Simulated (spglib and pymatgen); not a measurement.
```
CELL_PARAMETERS angstrom
      6.83543     0.00000     0.00000
      0.00000     3.70903     0.00000
      0.00000     0.00000     9.09211
ATOMIC_POSITIONS crystal
  Zr 0.72554 0.75000 0.66156
  Zr 0.27446 0.25000 0.33844
  Zr 0.77446 0.25000 0.16156
  Zr 0.22554 0.75000 0.83844
  As 0.61770 0.75000 0.95763
  As 0.38230 0.25000 0.04237
  As 0.88230 0.25000 0.45763
  As 0.11770 0.75000 0.54237
  As 0.58377 0.75000 0.35179
  As 0.41623 0.25000 0.64821
  As 0.91623 0.25000 0.85179
  As 0.08377 0.75000 0.14821
```

Q: Compute the reciprocal basis b1, b2, b3 (a_i·b_j = 2π δ_ij).

A: rows in 1/Å:
```
0.9192  0.0000  0.0000
0.0000  1.6940  0.0000
0.0000  0.0000  0.6911
```

Zone volume 1.076 Å⁻³.

Q: How many irreducible k-points remain of a Γ-centred 5×9×4 mesh, with time reversal?

A: 45 of 180.

Coordinates from mp-27606 of the Materials Project (computed, not measured). By spglib and pymatgen, symprec 0.01 Å.
